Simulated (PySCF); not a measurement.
Be₃, SMILES [Be]1[Be][Be]1. The structure is a stationary point at B3LYP-D3(BJ)/def2-TZVPD.

Computed equilibrium geometry at B3LYP-D3(BJ)/def2-TZVPD (PySCF confirms it by a frequency run) as bond lengths and angles, and its point group:
point group D3h.
Atoms: Be1 Be2 Be3. Bonded distances (Å): Be1–Be2 2.187, Be1–Be3 2.187, Be2–Be3 2.187. Angles (°): Be2–Be1–Be3 60.0, Be1–Be2–Be3 60.0, Be1–Be3–Be2 60.0.
